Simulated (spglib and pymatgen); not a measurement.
Total pair distribution g(r) of the ideal crystal, all pairs weighted alike, broadened by a Gaussian of σ = 0.08 Å:

| r (Å) | g(r) |
|---|---|
| 2.1 | 0.00 |
| 2.2 | 0.01 |
| 2.3 | 0.36 |
| 2.4 | 2.59 |
| 2.5 | 3.94 |
| 2.6 | 1.26 |
| 2.7 | 0.17 |
| 2.8 | 0.35 |
| 2.9 | 0.35 |
| 3.0 | 0.65 |
| 3.1 | 1.32 |
| 3.2 | 0.83 |
| 3.3 | 2.16 |
| 3.4 | 4.31 |
| 3.5 | 1.94 |
| 3.6 | 0.30 |
| 3.7 | 0.50 |
| 3.8 | 0.90 |
| 3.9 | 0.84 |
| 4.0 | 0.23 |
| 4.1 | 0.02 |
| 4.2 | 0.11 |
| 4.3 | 0.91 |
| 4.4 | 1.78 |
| 4.5 | 1.51 |
| 4.6 | 1.13 |
| 4.7 | 0.28 |
| 4.8 | 0.04 |
| 4.9 | 0.42 |
| 5.0 | 1.79 |
| 5.1 | 1.82 |
| 5.2 | 0.91 |
| 5.3 | 0.39 |
| 5.4 | 0.38 |
| 5.5 | 1.43 |
| 5.6 | 1.37 |
| 5.7 | 0.79 |
| 5.8 | 0.74 |
| 5.9 | 0.74 |
| 6.0 | 1.73 |

Question: Pick the candidate that matches the pair distribution.
A) NdNi5Sn, P6₃/mmc (No. 194), a = b = 4.9211 Å, c = 19.7148 Å, α = β = 90.00°, γ = 120.00°
B) Tb6Ni2Sn, Immm (No. 71), a = 9.4686 Å, b = 9.8081 Å, c = 10.0241 Å, α = β = γ = 90.00°
C) Nd(NiSn)2, I4/mmm (No. 139), a = b = 4.3903 Å, c = 10.3215 Å, α = β = γ = 90.00°
D) LiNdSn, P6₃mc (No. 186), a = b = 9.5534 Å, c = 7.6804 Å, α = β = 90.00°, γ = 120.00°

Answer: C, Nd(NiSn)2, I4/mmm (No. 139), a = b = 4.3903 Å, c = 10.3215 Å, α = β = γ = 90.00°

Other candidates: NdNi5Sn, DFT-relaxed, Materials Project mp-1192615; Tb6Ni2Sn, DFT-relaxed, Materials Project mp-1105993; LiNdSn, DFT-relaxed, Materials Project mp-1191015.

The structure is the DFT-relaxed one (GGA, GGA+U or r2SCAN) of Materials Project entry mp-569860. By spglib and pymatgen, symprec 0.01 Å.
